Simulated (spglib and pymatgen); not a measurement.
**KTa(CuSe₂)₂ structure problem**

```cif
data_Cu8K4Se16Ta4
_chemical_formula_sum 'K4 Ta4 Cu8 Se16'
_space_group_name_H-M_alt 'Ama2'
_space_group_IT_number 40
_space_group_name_Hall 'A 2 -2a'
_cell_length_a 7.81533
_cell_length_b 19.26870
_cell_length_c 5.72559
_cell_angle_alpha 90.000
_cell_angle_beta 90.000
_cell_angle_gamma 90.000
loop_
_atom_site_label
_atom_site_type_symbol
_atom_site_symmetry_multiplicity
_atom_site_Wyckoff_symbol
_atom_site_fract_x
_atom_site_fract_y
_atom_site_fract_z
_atom_site_occupancy
K1 K 4 b 0.25000 0.18411 0.26334 1
Ta1 Ta 4 b 0.25000 0.39167 0.00015 1
Cu1 Cu 4 b 0.25000 0.39329 0.49989 1
Cu2 Cu 4 a 0.00000 0.00000 0.51599 1
Se1 Se 4 b 0.75000 0.00304 0.25357 1
Se2 Se 4 b 0.75000 0.21011 0.25197 1
Se3 Se 8 c 0.00468 0.10718 0.74734 1
```

Compute the powder pattern for Fe Kα radiation (λ = 1.93735 Å).

Simulated powder pattern, Fe Kα, λ = 1.93735 Å (kinematic, ideal powder, no thermal factors, no anomalous dispersion; the 30 strongest lines at most, above 1 %, up to 2θ = 90°):

| 2θ (°) | d (Å) | I/Imax (%) | hkl |
|---|---|---|---|
| 11.54 | 9.634 | 43 | (020) |
| 18.37 | 6.069 | 100 | (120) |
| 20.33 | 5.488 | 33 | (011) |
| 23.20 | 4.817 | 16 | (040) |
| 24.91 | 4.492 | 10 | (111) |
| 28.71 | 3.908 | 14 | (200) |
| 29.94 | 3.750 | 11 | (131) |
| 35.27 | 3.197 | 41 | (051) |
| 35.43 | 3.183 | 42 | (211) |
| 38.07 | 2.970 | 4.9 | (160) |
| 39.25 | 2.884 | 11 | (231) |
| 43.94 | 2.589 | 22 | (122) |
| 45.31 | 2.515 | 13 | (320) |
| 46.09 | 2.474 | 10 | (251) |
| 47.43 | 2.409 | 8.8 | (080) |
| 48.74 | 2.347 | 4.7 | (142) |
| 49.78 | 2.302 | 8.7 | (180) |
| 55.44 | 2.082 | 61 | (242) |
| 56.06 | 2.061 | 14 | (162) |
| 59.44 | 1.954 | 18 | (400) |
| 60.36 | 1.927 | 14 | (0 10 0) |
| 61.69 | 1.889 | 7.0 | (322) |
| 62.22 | 1.875 | 25 | (262) |
| 65.77 | 1.784 | 9.6 | (291) |
| 69.00 | 1.710 | 7.0 | (053) |
| 69.09 | 1.708 | 5.0 | (213) |
| 71.05 | 1.667 | 11 | (451) |
| 71.79 | 1.652 | 6.3 | (362) |
| 85.18 | 1.431 | 7.0 | (004) |
| 89.83 | 1.372 | 10.0 | (4 10 0) |

Coordinates from mp-6013 of the Materials Project (computed, not measured). (spglib and pymatgen; tolerance 0.01 Å.)
